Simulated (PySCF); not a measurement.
Vertical excitations of a molecule C2H4F2OSi from TDDFT-PBE/def2-SVPD (PySCF), as energy in eV (oscillator strength): 5.78 (0.001), 5.97 (0.021), 6.74 (0.055), 6.91 (0.001), 7.01 (0.008), 7.31 (0.000), 7.32 (0.006), 7.40 (0.020), 7.45 (0.055), 7.54 (0.014). Lowest triplet (TDA): 5.51 eV. Geometry: B3LYP-D3(BJ)/def2-SVP. One conformer was computed; it need not be the lowest.

Identify the compound among the candidates.
A. O=C[C@H](F)[SiH2]F
B. FC1(F)OC[SiH2]1
C. O=C([SiH3])C(F)F
D. C=C[Si](O)(F)F

B, FC1(F)OC[SiH2]1
